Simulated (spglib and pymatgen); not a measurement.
Space group P-3m1 (No. 164); a = 3.7161 Å, b = 3.7161 Å, c = 6.6468 Å, α = 90.00°, β = 90.00°, γ = 120.00°

```
atom  site  symmetry       x       y       z
----  ----  --------  ------  ------  ------
Lu      2d       3m.  0.3333  0.6667  0.2932
Se      1a      -3m.  0.0000  0.0000  0.0000
O       2d       3m.  0.6667  0.3333  0.3749
```

All Se atoms are moved by 0.15 Å along [001], the rest is kept.

What space group results, and how do the sites split?

Trigonal, point group 3m (order 6, from 12), Pearson symbol hP5. (No energy is implied.) Sites in one of the equivalent settings:

Space group P3m1 (No. 156); a = b = 3.7161 Å, c = 6.6468 Å, α = β = 90.00°, γ = 120.00°

```
atom  site  symmetry       x       y       z
----  ----  --------  ------  ------  ------
Lu      1b       3m.  0.3333  0.6667  0.2932
Lu      1c       3m.  0.6667  0.3333  0.7068
Se      1a       3m.  0.0000  0.0000  0.0226
O       1b       3m.  0.3333  0.6667  0.6251
O       1c       3m.  0.6667  0.3333  0.3749
```

The structure is the DFT-relaxed one (GGA, GGA+U or r2SCAN) of Materials Project entry mp-1206825. Worked out with spglib and pymatgen to 0.01 Å.
